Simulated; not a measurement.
Cartesian coordinates (Å):
```xyz
6

Cl    -1.4457     1.3070     0.6603
C     -0.6491    -0.1236     0.1615
C      0.6186    -0.1875    -0.2307
Cl     1.6850     1.1492    -0.3086
H     -1.2634    -1.0142     0.1855
H      1.0547    -1.1310    -0.5319
```
Charge +1, spin multiplicity 2.

Computed with frozen-core CCSD(T)/cc-pVTZ // r2SCAN-D4/def2-TZVP. The geometry is that of the parent before the electron was removed.

| Property | Result |
|---|---|
| HF energy | -995.60762 Ha |
| MP2 correlation energy | -0.65852 Ha |

**Question.** Estimate the CCSD correlation energy, the (T) correction, the total energy and the T1 diagnostic.

**Answer.** 
The CCSD correlation energy is -0.70522 Ha. The (T) correction is -0.03460 Ha. The CCSD(T) total energy is -996.34743 Ha and the T1 diagnostic comes out as 0.029.
